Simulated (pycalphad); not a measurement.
Computed with pycalphad from the COST 507 light-alloy database (1999), at 1 atm. The data set is of 1999 and partly superseded. Amounts are mole fractions of atoms.

Problem. Give the equilibrium state of Zn-1.37Cr (at.%) at 550 K.

Solution. HCP_ZN, fraction 0.753, with <0.01 Cr at.%; CRZN17, fraction 0.247, with 5.6 Cr at.%.

Problem. Give the equilibrium state of Zn-1.37Cr (at.%) at 700 K.

Solution. LIQUID, fraction 0.758, with 0.03 Cr at.%; CRZN17, fraction 0.242, with 5.6 Cr at.%.

Database names, with the compositions (at.%) that they take in these runs: CRZN17: Zn 94 Cr 6. HCP_ZN is hcp (Zn).
